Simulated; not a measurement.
**A self-consistent single point of YbO (P1, 2 atoms in the cell) with the unnamed code**

Method: LDA (PW92), default PAW files made with PBE (plane waves; the unnamed code).

The input file:

Input for the unnamed code:
```yaml
crystal:
  lattice:
    - [0.000000, 2.430000, 2.430000]
    - [2.430000, 0.000000, 2.430000]
    - [2.430000, 2.430000, 0.000000]
  atoms:
    - { symbol: Yb, position: [-0.015211, 0.005765, -0.004931], spin: 1.0 }
    - { symbol: O, position: [0.515211, 0.494235, 0.504931] }
basis:
  ecutwfc: 420.0 eV
kpoints:
  mp_grid: { grid: [10, 10, 10] }
hamiltonian:
  xc: lda
  pseudopotentials: { kind: paw }
magnetization:
  spin_polarized: true
scf:
  occupations: { method: methfessel_paxton, width: 0.136 eV }
output:
  forces: true
  eigenvalues: true
  stress: true
```

The program printed (abridged):

```
WARN where an SCF of this run starts from atoms to list the orders of its open shells, Yb (site 0, from 0) starts with 0.44 μB on its 4f shell and 0.44 μB on …
WARN dft: RAYON_NUM_THREADS=1 ignored (pool sized by the plan → 1); use --threads N
Pseudopotentials: kind: paw
Pseudopotential: Yb, paw, valence charge 24
Pseudopotential: O, paw, valence charge 6
Crystal: 2 atoms, lattice volume = 28.698 Å³
Basis set: ecut = 420 eV, 537 PW (Γ)
Bands: 20, of which v1, the nominal top of the filled ones, is band 15 counted from 1 (14 counted from 0)
Symmetry: 1 space group operations
Space group: P1 (ITA 1), of the structure as read, at distance tolerance 3.1e-5 Å
Magnetic group: BNS 1.1 (UNI 1), of the structure as read, at distance tolerance 3.1e-5 Å
k-points: 504 of 1000 (time reversal used)
PAW frozen core: Yb, regenerated for the run's functional, and the local potential with it
PAW frozen core: O, regenerated for the run's functional, and the local potential with it
Initial density: superposition of atomic densities (chi_scale 0.1, normalization cell)
Starting moments: Σ|m| = 1 μB on 1 of 2 sites
Initial wavefunctions: pseudopotential atomic-orbital guess
Eigensolver: davidson
Functional: x = slater, c = lda
SCF iter   1: F=—  HF=-14120.794790 eV  |F-HF|=—  |Δ(HF+E_count)|=         —  Δρ=7.64e-2 (↑7.64e-2 ↓6.09e-2)  dr2=5.24e0  dr2_m=2.72e-1  M=0.157 μB ∫|m|=0.181 μB  β_m=0.30  ethr=3.10e-3  ⟨swp⟩=5.2  Hψ=102377  notcnv=0
Mixer restart at iter 1: flushing history
all-band conjugate gradients solve this SCF's bands
preconditioner: auto → Kerker (q_TF=auto, 2.749 Å⁻¹)
spin=Collinear: Kerker preconditioning applied to the charge; magnetization (m = ρ↑ − ρ↓) channel mixes plain (no charge-response kernel on spin).
SCF iter   2: F=—  HF=-14119.811147 eV  |F-HF|=—  |Δ(HF+E_count)|=   9.84e-1  Δρ=4.11e-2 (↑4.11e-2 ↓3.41e-2)  dr2=1.38e0  dr2_m=1.68e-1  M=0.110 μB ∫|m|=0.135 μB  β_m=0.45  ethr=3.10e-3  ⟨swp⟩=3.0  Hψ=46314  notcnv=0  defer=760
   [... lines left out ...]
SCF iter  22: F=—  HF=-14119.458196 eV  |F-HF|=—  |Δ(HF+E_count)|=   2.88e-7  S|Δr|=    0.00e0  Δρ=3.08e-5 (↑8.26e-6 ↓3.08e-5)  dr2=2.25e-7  dr2_m=5.61e-8  M=-0.000 μB ∫|m|=0.000 μB  β_m=0.70  ethr=1.68e-10  ⟨swp⟩=5.1  Hψ=82160  notcnv=0
iter 23 did not close the SCF: its close was put off for a magnetic moment that had not settled (scf_convergence_deferred on its scf_iter line)
SCF iter  23: F=-14119.458195 eV  HF=-14119.458195 eV  |F-HF|=1.67e-8  |Δ(HF+E_count)|=   5.76e-8  S|Δr|=    0.00e0  Δρ=6.31e-6 (↑6.31e-6 ↓3.62e-6)  dr2=9.90e-9  dr2_m=2.73e-9  M=-0.000 μB ∫|m|=0.000 μB  β_m=0.70  ethr=1.68e-10  ⟨swp⟩=3.4  Hψ=87418  notcnv=0
SCF iter  24: F=-14119.458195 eV  HF=-14119.458195 eV  |F-HF|=3.67e-10  |Δ(HF+E_count)|=   3.30e-9  S|Δr|=    0.00e0  Δρ=9.35e-7 (↑9.35e-7 ↓9.11e-7)  dr2=6.27e-10  dr2_m=4.94e-12  M=0.000 μB ∫|m|=0.000 μB  ethr=3.30e-11  ⟨swp⟩=2.2  Hψ=69958  notcnv=0
SCF 1 converged in 24 iterations: F = -14119.458195 eV  dr2 = 6.27e-10
WARN: the starting moments were not kept: the SCF closed with an absolute magnetisation of 3.1e-6 μB, where they sum to 1 μB in size (1 site) …
Stability not checked (fill_not_monotonic)
SCF converged after 24 iterations
Magnetization: 0.0000 μB (15.0000 up, 15.0000 down)
Absolute magnetization: 0.0000 μB (∫|ρ↑−ρ↓|, with the PAW one-centre terms)
Spin contamination: 0.0000 ħ² per cell (⟨S²⟩ above its minimum at these occupations)
Per-site moments (μB) at R_I (Å): [(2.4950660767679224e-6, 0.9621831461461454), (-2.7281364629718215e-7, 0.9621831461461454)]
Free energy (F): -14119.458195 eV
Harris-Foulkes:  -14119.458195 eV  (|F-HF|=3.67e-10)
Internal energy: -14119.503863 eV  (E = F + TS)
E sigma→0 (E₀):  -14119.469612 eV
Entropy (-TS):   0.045667 eV (22.834 meV/atom)
Fermi energy:    16.177698 eV
Step filling:    the computed levels leave a gap of 0.0000 eV = 0.0 smearing widths
--- Per-component energies (eV) ---
  E_band       = 167.407019
  E_kinetic    = 533.910885
  E_local      = -5527.158236  (includes V_loc(G=0)·N_el)
  E_nonlocal   = 604.090254
  E_hartree    = 2389.042986
  E_xc         = -237.380238
  E_vxc        = -300.102278  (∫ρ·V_xc dr)
   [... lines left out ...]
  max |Σ_I F_I| component: 3.58e-6 eV/Å
--- Stress (GPa, compression-positive) ---
      -14.260103      -0.003969      -0.001901
       -0.003969     -12.920599       0.044650
       -0.001901       0.044651     -13.973155
  P = ⅓ Tr σ = -13.7180 GPa (-137.180 kbar)
  The stress holds the Pulay correction. Without it, at fixed plane waves, as pw.x and ABINIT print it: P = -14.3492 GPa
--- Band table (eV; the first three rows and the last of 1008) ---
  k-point 0 ↑: bands = ["-35.1595", "-7.2728", "-7.2603", "-7.2592", "-3.1953", "11.8442", "11.8452", "11.8458", "15.6774", "15.7517", "16.0463", "16.0469", "16.0487", "16.2243", "16.2272", "16.2484", "18.7369", "18.8087", "18.8146", "21.1595"]
  k-point 1 ↑: bands = ["-35.1544", "-7.4140", "-7.2736", "-7.2670", "-3.0344", "11.4191", "11.7258", "11.7507", "15.7476", "16.0180", "16.0199", "16.0480", "16.0526", "16.1566", "16.1857", "16.4288", "18.6743", "19.0199", "19.0617", "21.4985"]
  k-point 2 ↑: bands = ["-35.1410", "-7.7571", "-7.2925", "-7.2864", "-2.6560", "10.6120", "11.4300", "11.4572", "15.7438", "15.9612", "15.9626", "16.0496", "16.0596", "16.1010", "16.1039", "17.5898", "18.6680", "19.6628", "19.6997", "22.3714"]
  k-point 503 ↓: bands = ["-35.1059", "-8.4725", "-7.3387", "-7.3360", "-1.8483", "9.1073", "10.7374", "10.7483", "15.7866", "15.8589", "15.8624", "15.9818", "15.9831", "16.0095", "16.0535", "19.3360", "21.0592", "21.8634", "21.9475", "25.3592"]
```

The run converged in 24 iterations.

The starting cell comes from a database of published, mostly measured structures (it also holds non-ambient and calculated ones), without a prior relaxation at this level. Its atoms were displaced at random from the sites of space group no. 225. Spin-orbit coupling is off. The starting moments vanished: the run ended non-magnetic, which need not be the lowest state. The f electrons are in the valence without U or exact exchange, which can misplace them near the Fermi level. Spin-orbit terms, which matter for f shells, are left out. The program warned that a starting moment was not kept. With a pressure of about -14 GPa the cell is away from its equilibrium volume at this level. The unnamed code's pressure includes its estimate of the finite-basis (Pulay) stress. Without the estimate this run gives -14.35 GPa.

Cost on one core of a shared machine: roughly 80 s.
